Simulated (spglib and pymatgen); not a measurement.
Na3AuO3 structure problem

```cif
data_Au4Na12O12
_chemical_formula_sum 'Na12 Au4 O12'
_space_group_name_H-M_alt 'P42/mnm'
_space_group_IT_number 136
_space_group_name_Hall '-P 4n 2n'
_cell_length_a 9.33767
_cell_length_b 9.33767
_cell_length_c 4.50870
_cell_angle_alpha 90.000
_cell_angle_beta 90.000
_cell_angle_gamma 90.000
loop_
_atom_site_label
_atom_site_type_symbol
_atom_site_symmetry_multiplicity
_atom_site_Wyckoff_symbol
_atom_site_fract_x
_atom_site_fract_y
_atom_site_fract_z
_atom_site_occupancy
Na1 Na 8 i 0.12640 0.61991 0.00000 1
Na2 Na 4 f 0.14342 0.14342 0.00000 1
Au1 Au 4 f 0.38230 0.38230 0.00000 1
O1 O 4 g 0.10324 0.10324 0.50000 1
O2 O 8 i 0.16891 0.38324 0.00000 1
```

Which lines does a powder of this crystal give with Cu Kα1 radiation (λ = 1.54056 Å)?

Simulated powder pattern, Cu Kα1, λ = 1.54056 Å (kinematic, ideal powder, no thermal factors, no anomalous dispersion; the 30 strongest lines at most, above 1 %, up to 2θ = 90°):

```tsv
2θ (°)	d (Å)	I/Imax (%)	hkl
13.40	6.603	53	(110)
21.26	4.176	54	(210)
21.87	4.060	100	(101)
23.88	3.723	33	(111)
30.24	2.953	8.5	(310)
33.62	2.664	77	(221)
34.61	2.590	21	(320)
35.00	2.561	12	(301)
36.34	2.470	21	(311)
38.53	2.334	48	(400)
39.96	2.254	24	(002)
42.33	2.133	6.8	(112)
44.74	2.024	27	(411)
45.70	1.984	16	(212)
45.84	1.978	5.4	(331)
49.75	1.831	6.6	(510)
53.03	1.725	24	(501)+(431)
53.87	1.700	13	(322)
54.00	1.697	5.1	(511)
55.63	1.651	14	(440)
56.72	1.622	30	(402)
62.55	1.484	5.6	(103)
65.63	1.421	5.9	(512)
66.59	1.403	23	(621)
67.44	1.388	15	(541)
68.55	1.368	10	(223)
70.67	1.332	13	(442)
75.92	1.252	5.9	(413)
82.28	1.171	6.9	(503)+(433)
87.41	1.115	5.2	(722)
```

The structure is the DFT-relaxed one (GGA, GGA+U or r2SCAN) of Materials Project entry mp-768915. Analysis: spglib and pymatgen, 0.01 Å.
